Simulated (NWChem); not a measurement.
```tsv
	SMILES	formula	geometry optimised at
A	N#C/C=C/C=C	C5H5N	B3LYP/6-31G* (spherical d)
B	CC[SiH2]F	C2H7FSi	PBE-D3(BJ)/def2-SVP
C	CNBF	CH5BFN	B3LYP/6-31G* (spherical d)
D	Cl[SiH2]I	SiH2ICl	PBE0/def2-SVP
```

Problem. Rank by dipole moment, lowest first, as NWChem gives it at M06/def2-SVP; def2 core potentials past Kr. Flexible species stand in one conformer each, which need not be the lowest.

Solution. D (1.13 D), B (1.93 D), C (2.52 D), A (4.63 D)
